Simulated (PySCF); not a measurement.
Gas-phase reaction: 2 GeH3Cl + 5 GeH2 → GeCl2 + 2 Ge3H8

Computed with PySCF and rigid-rotor harmonic-oscillator thermochemistry at 1 bar. † marks an energy on the PBE0/def2-TZVP geometry and frequencies; other levels use their own. 6-31G* has spherical d functions here. All species are closed-shell singlets. B3LYP is the form with VWN-RPA correlation. Ge: all electrons, no relativistic terms. GeH2: computed as isolated molecules; such fragments, hydroxides, amides, oligomers or adducts are transient or little studied in the gas.

```json
[
 {"level": "B3LYP/def2-TZVP†", "ΔH°(298 K), kJ": "-799"},
 {"level": "HF/6-31G*", "ΔH°(298 K), kJ": "___"},
 {"level": "PBE/def2-SVP", "ΔH°(298 K), kJ": "-906"},
 {"level": "PBE/def2-TZVP†", "ΔH°(298 K), kJ": "-895"},
 {"level": "PBE0/def2-TZVP", "ΔH°(298 K), kJ": "___"},
 {"level": "r2SCAN/def2-TZVP†", "ΔH°(298 K), kJ": "___"},
 {"level": "LDA/def2-TZVP†", "ΔH°(298 K), kJ": "-1066"},
 {"level": "ωB97M-V/def2-TZVP†", "ΔH°(298 K), kJ": "___"}
]
```

Question: Some entries are withheld; supply them.

Answer: 
- HF/6-31G*, ΔH°(298 K), kJ: -736
- PBE0/def2-TZVP, ΔH°(298 K), kJ: -917
- r2SCAN/def2-TZVP†, ΔH°(298 K), kJ: -960
- ωB97M-V/def2-TZVP†, ΔH°(298 K), kJ: -856
